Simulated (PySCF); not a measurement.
C2H6O2Si2. Atoms are numbered in the order given.

```xyz
12

C      0.6605     0.1238     1.6658
C     -0.6605    -0.1238     1.6658
O     -1.4811    -0.2775     0.5842
Si    -1.1568     0.1823    -1.0127
Si     1.1568    -0.1823    -1.0127
O      1.4811     0.2775     0.5842
H      1.1807     0.2349     2.6203
H     -1.1807    -0.2349     2.6203
H     -2.0165    -0.6599    -1.8849
H     -1.5033     1.6192    -1.2260
H      1.5033    -1.6192    -1.2260
H      2.0165     0.6599    -1.8849
```

Geometry optimised at B3LYP-D3(BJ)/def2-SVP. The structure was generated by enumeration, and PubChem lists no compound with its InChIKey, so it may never have been made.

All values below come from PBE/def2-TZVP (PySCF).

ESP charges are fitted to the potential on shells at 1.4 to 2.0 van der Waals radii. Atomic charges (e):

| atom | IAO | ESP fit | Löwdin |
|---|---|---|---|
| C1 | -0.04 | -0.14 | -0.34 |
| C2 | -0.04 | -0.14 | -0.34 |
| O3 | -0.56 | -0.18 | [?] |
| Si4 | 0.66 | 0.27 | 0.11 |
| Si5 | 0.66 | 0.27 | 0.11 |
| O6 | -0.56 | -0.18 | [?] |
| H7 | 0.16 | 0.15 | [?] |
| H8 | 0.16 | 0.15 | [?] |
| H9 | -0.10 | -0.05 | [?] |
| H10 | -0.12 | -0.04 | [?] |
| H11 | -0.12 | -0.04 | [?] |
| H12 | -0.10 | -0.05 | [?] |

Task: What belongs in the gaps? (An estimate is asked for; the answer gives what the named calculation found.)

Result: 
- O3, Löwdin: 0.14
- O6, Löwdin: 0.14
- H7, Löwdin: 0.14
- H8, Löwdin: 0.14
- H9, Löwdin: -0.03
- H10, Löwdin: -0.03
- H11, Löwdin: -0.03
- H12, Löwdin: -0.03

Computed Mayer and Wiberg (Löwdin basis) orders of the bonds:
```tsv
bond	Mayer	Wiberg
C1–C2	1.78	2.05
C2–O3	1.08	1.61
O3–Si4	1.11	1.46
Si4–Si5	0.94	1.07
C1–O6	1.08	1.61
Si5–O6	1.11	1.46
C1–H7	0.95	0.85
C2–H8	0.95	0.85
Si4–H9	0.92	0.94
Si4–H10	0.91	0.93
Si5–H11	0.91	0.93
Si5–H12	0.92	0.94
```
